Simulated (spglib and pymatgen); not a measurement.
Cu$_{2}$SnHgSe$_{4}$ in I-42m

Space group I-42m (No. 121); a = 5.9296 Å, b = 5.9296 Å, c = 11.6164 Å, α = 90.00°, β = 90.00°, γ = 90.00°

| atom | site | symmetry | x | y | z |
|---|---|---|---|---|---|
| Cu | 4d | -4.. | 0.0000 | 0.5000 | 0.2500 |
| Sn | 2b | -42m | 0.0000 | 0.0000 | 0.5000 |
| Hg | 2a | -42m | 0.0000 | 0.0000 | 0.0000 |
| Se | 8i | ..m | 0.2573 | 0.2573 | 0.1426 |

Q: Generate every atomic position in the conventional cell.

A: 16 atoms, in fractional coordinates:

```tsv
atom	x	y	z
Cu	0.0000	0.5000	0.2500
Cu	0.0000	0.5000	0.7500
Cu	0.5000	0.0000	0.2500
Cu	0.5000	0.0000	0.7500
Sn	0.0000	0.0000	0.5000
Sn	0.5000	0.5000	0.0000
Hg	0.0000	0.0000	0.0000
Hg	0.5000	0.5000	0.5000
Se	0.2427	0.2427	0.6426
Se	0.2427	0.7573	0.3574
Se	0.2573	0.2573	0.1426
Se	0.2573	0.7427	0.8574
Se	0.7427	0.2573	0.8574
Se	0.7427	0.7427	0.1426
Se	0.7573	0.2427	0.3574
Se	0.7573	0.7573	0.6426
```

Structure: Materials Project mp-16566, relaxed with DFT. By spglib and pymatgen, symprec 0.01 Å.
